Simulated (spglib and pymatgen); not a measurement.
The cell below is in an arbitrary setting: basis, origin, orientation and order of atoms are not standard.

```
CELL_PARAMETERS angstrom
     -5.31718     6.61986     2.65926
     -6.95429     8.61108    -4.20400
     -7.06693    -0.26424     0.91222
ATOMIC_POSITIONS crystal
  Eu 0.57667 0.46334 0.29787
  Eu 0.09607 0.95504 0.27667
  Eu 0.93847 0.21074 0.71307
  Eu 0.45587 0.70414 0.68967
  N  0.30507 0.35244 0.56977
  N  0.82077 0.71844 0.52427
  N  0.32637 0.22014 0.02417
  N  0.68267 0.96844 0.69287
  N  0.93707 0.59754 0.91097
  N  0.81307 0.84654 0.06527
  N  0.19517 0.46984 0.18197
  N  0.44637 0.10154 0.40027
  O  0.31737 0.96394 0.37867
  O  0.81907 0.45804 0.84967
  O  0.71147 0.21494 0.15217
  O  0.73047 0.19534 0.60417
  O  0.83077 0.45234 0.37587
  O  0.20787 0.70714 0.61617
  O  0.21537 0.70574 0.14107
  O  0.32167 0.94974 0.83997
  Si 0.92517 0.77304 0.81387
  Si 0.01857 0.68874 0.22307
  Si 0.05967 0.43844 0.13357
  Si 0.42707 0.27954 0.31097
  Si 0.47497 0.02674 0.21327
  Si 0.55817 0.93804 0.62717
  Si 0.51367 0.18754 0.72667
  Si 0.96647 0.52564 0.72037
```

**Question.** What is the symmetry of this crystal? Give space group, standard cell and sites.

**Answer.** Triclinic, point group 1, Pearson symbol aP28; the primitive cell holds 28 atoms. Sites, in one of the equivalent choices of origin:

Space group P1 (No. 1); a = 7.130 Å, b = 7.315 Å, c = 7.331 Å, α = 88.77°, β = 84.75°, γ = 76.03°

```json
[
 {"atom": "Eu", "site": "1a", "symmetry": "1", "x": "0.1507", "y": "0.1091", "z": "0.5576"},
 {"atom": "Eu", "site": "1a", "symmetry": "1", "x": "0.1608", "y": "0.1202", "z": "0.0659"},
 {"atom": "Eu", "site": "1a", "symmetry": "1", "x": "0.6389", "y": "0.2291", "z": "0.3168"},
 {"atom": "Eu", "site": "1a", "symmetry": "1", "x": "0.6263", "y": "0.2183", "z": "0.8102"},
 {"atom": "Si", "site": "1a", "symmetry": "1", "x": "0.0607", "y": "0.7703", "z": "0.8334"},
 {"atom": "Si", "site": "1a", "symmetry": "1", "x": "0.8569", "y": "0.5672", "z": "0.5825"},
 {"atom": "Si", "site": "1a", "symmetry": "1", "x": "0.7736", "y": "0.5708", "z": "0.9942"},
 {"atom": "Si", "site": "1a", "symmetry": "1", "x": "0.9765", "y": "0.7673", "z": "0.2479"},
 {"atom": "Si", "site": "1a", "symmetry": "1", "x": "0.3652", "y": "0.5653", "z": "0.0829"},
 {"atom": "Si", "site": "1a", "symmetry": "1", "x": "0.4710", "y": "0.7757", "z": "0.7414"},
 {"atom": "Si", "site": "1a", "symmetry": "1", "x": "0.5582", "y": "0.7764", "z": "0.3322"},
 {"atom": "Si", "site": "1a", "symmetry": "1", "x": "0.2761", "y": "0.5612", "z": "0.4953"},
 {"atom": "N", "site": "1a", "symmetry": "1", "x": "0.4251", "y": "0.6083", "z": "0.3025"},
 {"atom": "N", "site": "1a", "symmetry": "1", "x": "0.0430", "y": "0.6037", "z": "0.4234"},
 {"atom": "N", "site": "1a", "symmetry": "1", "x": "0.5404", "y": "0.6170", "z": "0.9194"},
 {"atom": "N", "site": "1a", "symmetry": "1", "x": "0.1446", "y": "0.7202", "z": "0.0525"},
 {"atom": "N", "site": "1a", "symmetry": "1", "x": "0.2613", "y": "0.7266", "z": "0.6685"},
 {"atom": "N", "site": "1a", "symmetry": "1", "x": "0.7637", "y": "0.7287", "z": "0.1744"},
 {"atom": "N", "site": "1a", "symmetry": "1", "x": "0.9179", "y": "0.6156", "z": "0.8008"},
 {"atom": "N", "site": "1a", "symmetry": "1", "x": "0.6416", "y": "0.7341", "z": "0.5511"},
 {"atom": "O", "site": "1a", "symmetry": "1", "x": "0.4100", "y": "0.9955", "z": "0.8060"},
 {"atom": "O", "site": "1a", "symmetry": "1", "x": "0.3772", "y": "0.3405", "z": "0.0712"},
 {"atom": "O", "site": "1a", "symmetry": "1", "x": "0.8286", "y": "0.3504", "z": "0.0570"},
 {"atom": "O", "site": "1a", "symmetry": "1", "x": "0.3618", "y": "0.3462", "z": "0.5629"},
 {"atom": "O", "site": "1a", "symmetry": "1", "x": "0.4264", "y": "0.9902", "z": "0.3152"},
 {"atom": "O", "site": "1a", "symmetry": "1", "x": "0.9586", "y": "0.9949", "z": "0.8256"},
 {"atom": "O", "site": "1a", "symmetry": "1", "x": "0.8296", "y": "0.3522", "z": "0.5686"},
 {"atom": "O", "site": "1a", "symmetry": "1", "x": "0.9574", "y": "0.9841", "z": "0.3138"}
]
```

Structure: Materials Project mp-560341, relaxed with DFT. Worked out with spglib and pymatgen to 0.01 Å.
